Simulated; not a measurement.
C7H11O2 (SMILES CC(C)(C)C(O)=C[C]=O), doublet, at a GFN2-xTB geometry; PBE0/6-31G* run with an electronic-structure code.

The input:
Input for the program:
```yaml
crystal:
  periodic: [false, false, false]
  atoms:
    - {symbol: C, position_ang: [-2.16952056, -0.96371238, 0.07569488]}
    - {symbol: C, position_ang: [-1.25439969, 0.27222208, 0.18296405]}
    - {symbol: C, position_ang: [-1.54327689, 1.00334319, 1.50898963]}
    - {symbol: C, position_ang: [-1.58299122, 1.21910886, -0.97253139]}
    - {symbol: C, position_ang: [0.18526337, -0.16518489, 0.15311614]}
    - {symbol: O, position_ang: [0.63958026, -1.02179992, 1.13698647]}
    - {symbol: C, position_ang: [1.13483401, 0.21623438, -0.80453195]}
    - {symbol: C, position_ang: [2.39937829, -0.17981805, -0.82337117]}
    - {symbol: O, position_ang: [3.52317864, -0.50335577, -0.87960940]}
    - {symbol: H, position_ang: [-3.21338014, -0.65910296, 0.09842768]}
    - {symbol: H, position_ang: [-1.98130486, -1.48850574, -0.85819613]}
    - {symbol: H, position_ang: [-2.00572333, -1.66105997, 0.89543191]}
    - {symbol: H, position_ang: [-0.90692985, 1.88084708, 1.59864473]}
    - {symbol: H, position_ang: [-1.36368815, 0.36446254, 2.37198138]}
    - {symbol: H, position_ang: [-2.58227117, 1.32346200, 1.54023902]}
    - {symbol: H, position_ang: [-1.42368423, 0.73250252, -1.93159492]}
    - {symbol: H, position_ang: [-0.97587916, 2.11955417, -0.92186767]}
    - {symbol: H, position_ang: [-2.62843824, 1.51399166, -0.91415755]}
    - {symbol: H, position_ang: [-0.08361825, -1.22081330, 1.74040083]}
    - {symbol: H, position_ang: [0.84712260, 0.88274860, -1.60030702]}
basis:
  gaussian:
    orbitals: 6-31G*
hamiltonian:
  xc: pbe0
magnetization: {spin_polarized: true, initial_magnetization: 1}
accuracy: high
```

What does the program print? Leave out banner, timings and long lists.


```
Functional definition: PBE0
3778 factors; integrals over basis functions are off by at most 2.0e-8 eV
mean field evaluation 1: about -11506.8081 eV, gradient 4.8e1 eV
mean field evaluation 2: about -11503.7740 eV, gradient 5.6e1 eV
mean field evaluation 4: about -11516.6223 eV, gradient 3.5e0 eV
mean field evaluation 8: about -11517.0152 eV, gradient 4.9e-1 eV
mean field evaluation 16: about -11517.0171 eV, gradient 2.9e-3 eV
mean field evaluation 32: about -11517.0171 eV, gradient 1.5e-6 eV
mean field -11517.01711610 eV, -423.2425725020 hartree, gradient 5.5e-8 eV, S^2 0.767923; 2 other end points of the search recorded, 0 dependent functions left out
reference -11517.01711823 eV, -423.2425725805 hartree; 35, 34 occupied and 122, 123 virtual orbitals, 3778 factors
Total energy: -11517.01711823 eV, -423.2425725805 hartree
```
